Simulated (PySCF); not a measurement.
Gas-phase reaction: H₃SiOCH₃ + 3 ethylsilane + 3 C ⇌ C₂H₅OH + 4 (CH₃)₂Si

Method: PySCF energies plus ideal-gas RRHO corrections (1 bar). † marks an energy on the PBE0/def2-TZVP geometry and frequencies; other levels use their own. 6-31G* has spherical d functions here. Open shells (unrestricted): C (multiplicity 3); the rest are closed-shell singlets. Spin-orbit splitting is ignored; it lowers the true energy and changes the entropy of C. B3LYP is the form with VWN-RPA correlation. (CH₃)₂Si: computed as isolated molecules; such fragments, hydroxides, amides, oligomers or adducts are transient or little studied in the gas.

ωB97M-V/def2-TZVP† gives ΔH°(298 K) = -1469 kJ.

Task: What do BLYP/def2-TZVP†, B3LYP/6-31G*, r2SCAN/def2-TZVP† give?

Result: BLYP/def2-TZVP†: -1464 kJ; B3LYP/6-31G*: -1422 kJ; r2SCAN/def2-TZVP†: -1426 kJ. For scale, ΔH°(298 K) is -1469 kJ at this level, -1399 kJ at ωB97X-V/def2-TZVP†, and runs from -1806 to -806 kJ over the 20 levels computed.
